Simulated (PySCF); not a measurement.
Gas-phase reaction: 4 (CH3)2Si ⇌ SiH4 + 3 CH3SiH + C5H8 (cyclic)

Energies from PySCF (xtb for GFN2), thermal terms from the rigid-rotor harmonic-oscillator model, ideal gas at 1 bar. † marks an energy on the PBE0/def2-TZVP geometry and frequencies; other levels use their own. 6-31G* has spherical d functions here. All species are closed-shell singlets. B3LYP is the form with VWN-RPA correlation. (CH3)2Si, CH3SiH: computed as isolated molecules; such fragments, hydroxides, amides, oligomers or adducts are transient or little studied in the gas.

| level | ΔH°(298 K), kJ |
|---|---|
| B3LYP/6-31G* | 81 |
| GFN2-xTB | ? |
| M06-2X/def2-TZVP† | 131 |
| PBE/def2-SVP | ? |
| LDA/def2-TZVP† | 130 |

**Question.** What belongs in the gaps?

**Answer.** 
- GFN2-xTB, ΔH°(298 K), kJ: -150
- PBE/def2-SVP, ΔH°(298 K), kJ: 89
